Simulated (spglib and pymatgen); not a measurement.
**NaTmO$_{2}$: a form to analyse**

This cell was written in a non-standard basis with a shifted origin.

```xyz
8
Lattice="4.9761 5.5248 4.5639 -1.2754 4.4086 3.7499 0.9894 6.3509 8.8706" Properties=species:S:1:pos:R:3 pbc="T T T"
Na     0.8264     7.7208     8.3624
Na     1.7516    10.2042    10.4408
O      2.2922    13.3058    14.6248
O      4.4928    11.3806    12.9534
O      0.2858     4.6191     4.1784
O      4.3368     7.6606     6.6639
Tm     3.9522     8.2789     8.7694
Tm     4.8774    10.7623    10.8478
```

Q: Reduce this cell to its standard setting and name the space group.

A: Tetragonal, point group 4/mmm, Pearson symbol tI16; the primitive cell holds 8 atoms. Sites, in one of the equivalent choices of origin:

Space group I4₁/amd, origin choice 1 (No. 141); a = 4.527 Å, b = 4.527 Å, c = 9.975 Å, α = 90.00°, β = 90.00°, γ = 90.00°

| atom | site | symmetry | x | y | z |
|---|---|---|---|---|---|
| Na | 4b | -4m2 | 0.0000 | 0.0000 | 0.5000 |
| Tm | 4a | -4m2 | 0.0000 | 0.0000 | 0.0000 |
| O | 8e | 2mm. | 0.0000 | 0.0000 | 0.2233 |

Coordinates from mp-754334 of the Materials Project (computed, not measured). (spglib and pymatgen; tolerance 0.01 Å.)
